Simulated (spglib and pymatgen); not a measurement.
# Ni(BMo)$_{3}$ in Cmcm

Space group Cmcm (No. 63); a = 3.1876 Å, b = 8.4665 Å, c = 10.8096 Å, α = β = γ = 90.00°

```
atom  site  symmetry       x       y       z
----  ----  --------  ------  ------  ------
Ni      4b     2/m..  0.0000  0.5000  0.0000
B       8f       m..  0.0000  0.0895  0.6054
B       4c       m2m  0.0000  0.2088  0.7500
Mo      8f       m..  0.0000  0.2127  0.1091
Mo      4c       m2m  0.0000  0.4979  0.2500
```

Question: List all atoms of the conventional cell.

Answer: 28 atoms, in fractional coordinates:

| atom | x | y | z |
|---|---|---|---|
| Ni | 0.0000 | 0.5000 | 0.0000 |
| Ni | 0.0000 | 0.5000 | 0.5000 |
| Ni | 0.5000 | 0.0000 | 0.0000 |
| Ni | 0.5000 | 0.0000 | 0.5000 |
| B | 0.0000 | 0.0895 | 0.6054 |
| B | 0.0000 | 0.0895 | 0.8946 |
| B | 0.0000 | 0.9105 | 0.1054 |
| B | 0.0000 | 0.9105 | 0.3946 |
| B | 0.5000 | 0.4105 | 0.1054 |
| B | 0.5000 | 0.4105 | 0.3946 |
| B | 0.5000 | 0.5895 | 0.6054 |
| B | 0.5000 | 0.5895 | 0.8946 |
| B | 0.0000 | 0.2088 | 0.7500 |
| B | 0.0000 | 0.7912 | 0.2500 |
| B | 0.5000 | 0.2912 | 0.2500 |
| B | 0.5000 | 0.7088 | 0.7500 |
| Mo | 0.0000 | 0.2127 | 0.1091 |
| Mo | 0.0000 | 0.2127 | 0.3909 |
| Mo | 0.0000 | 0.7873 | 0.6091 |
| Mo | 0.0000 | 0.7873 | 0.8909 |
| Mo | 0.5000 | 0.2873 | 0.6091 |
| Mo | 0.5000 | 0.2873 | 0.8909 |
| Mo | 0.5000 | 0.7127 | 0.1091 |
| Mo | 0.5000 | 0.7127 | 0.3909 |
| Mo | 0.0000 | 0.4979 | 0.2500 |
| Mo | 0.0000 | 0.5021 | 0.7500 |
| Mo | 0.5000 | 0.0021 | 0.7500 |
| Mo | 0.5000 | 0.9979 | 0.2500 |

Coordinates from mp-1105036 of the Materials Project (computed, not measured). Analysis: spglib and pymatgen, 0.01 Å.
